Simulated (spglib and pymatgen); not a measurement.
**Sm₃GaC in Pm-3m**

```cif
data_CGaSm3
_chemical_formula_sum 'Sm3 Ga1 C1'
_space_group_name_H-M_alt 'Pm-3m'
_space_group_IT_number 221
_space_group_name_Hall '-P 4 2 3'
_cell_length_a 5.00216
_cell_length_b 5.00216
_cell_length_c 5.00216
_cell_angle_alpha 90.000
_cell_angle_beta 90.000
_cell_angle_gamma 90.000
loop_
_atom_site_label
_atom_site_type_symbol
_atom_site_symmetry_multiplicity
_atom_site_Wyckoff_symbol
_atom_site_fract_x
_atom_site_fract_y
_atom_site_fract_z
_atom_site_occupancy
Sm1 Sm 3 c 0.00000 0.50000 0.50000 1
Ga1 Ga 1 a 0.00000 0.00000 0.00000 1
C1 C 1 b 0.50000 0.50000 0.50000 1
```

Describe the stacking of atomic layers parallel to (111) and the surface mesh of an ideal cut.

Surface mesh 7.074 Å × 7.074 Å, angle 120.0°, area 43.34 Å². The stacking repeats (up to a lateral shift) every 2.888 Å. Layers (atoms within 0.1 Å grouped), per mesh:

```csv
layer,height (Å),atoms,gap to next (Å)
1,0.00,Sm3 Ga,1.44
2,1.44,C,1.44
```

Structure: Materials Project mp-10602, relaxed with DFT. Worked out with spglib and pymatgen to 0.01 Å.
